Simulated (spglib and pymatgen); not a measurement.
## PdF3 structure problem

```
CELL_PARAMETERS angstrom
      2.50627     1.44700     4.70601
     -2.50627     1.44700     4.70601
      0.00000    -2.89399     4.70601
ATOMIC_POSITIONS crystal
  Pd 0.00000 0.00000 0.00000
  Pd 0.50000 0.50000 0.50000
  F  0.59757 0.25000 0.90243
  F  0.40243 0.75000 0.09757
  F  0.90243 0.59757 0.25000
  F  0.09757 0.40243 0.75000
  F  0.25000 0.90243 0.59757
  F  0.75000 0.09757 0.40243
```

Q: Give it as an XYZ file.

A: 
```xyz
8
Lattice="2.5063 1.4470 4.7060 -2.5063 1.4470 4.7060 0.0000 -2.8940 4.7060" Properties=species:S:1:pos:R:3 pbc="T T T"
Pd     0.0000     2.8940     9.4120
Pd     0.0000     0.0000     7.0590
F      0.8711    -1.3852     8.2355
F     -0.8711     1.3852     5.8825
F      0.7641     1.4470     8.2355
F     -0.7641    -1.4470     5.8825
F     -1.6352    -0.0618     8.2355
F      1.6352     0.0618     5.8825
```

The structure is the DFT-relaxed one (GGA, GGA+U or r2SCAN) of Materials Project entry mp-13679. (spglib and pymatgen; tolerance 0.01 Å.)
